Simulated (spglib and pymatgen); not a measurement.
NdSb2Au in P4/nmm

Space group P4/nmm, origin choice 1 (No. 129); a = 4.4203 Å, b = 4.4203 Å, c = 10.4344 Å, α = 90.00°, β = 90.00°, γ = 90.00°

```
atom  site  symmetry       x       y       z
----  ----  --------  ------  ------  ------
Nd      2c       4mm  0.5000  0.0000  0.2430
Sb      2a      -4m2  0.0000  0.0000  0.0000
Sb      2c       4mm  0.0000  0.5000  0.3277
Au      2b      -4m2  0.5000  0.5000  0.5000
```

In the conventional cell, repeated periodically, the Sb atom at (0.0000, 0.5000, 0.3277) of the first cell is replaced by Sc; no atom relaxes.

What space group results, and how do the sites split?

Tetragonal, point group 4mm (order 8, from 16), Pearson symbol tP8. Sites in one of the equivalent settings:

Space group P4mm (No. 99); a = b = 4.420 Å, c = 10.434 Å, α = β = γ = 90.00°

```
atom  site  symmetry       x       y       z
----  ----  --------  ------  ------  ------
Nd      1a       4mm  0.0000  0.0000  0.7570
Nd      1b       4mm  0.5000  0.5000  0.2430
Sb      2c      2mm.  0.0000  0.5000  0.0000
Sc      1a       4mm  0.0000  0.0000  0.3277
Sb      1b       4mm  0.5000  0.5000  0.6723
Au      2c      2mm.  0.0000  0.5000  0.5000
```

Structure: Materials Project mp-1079312, relaxed with DFT. (spglib and pymatgen; tolerance 0.01 Å.)
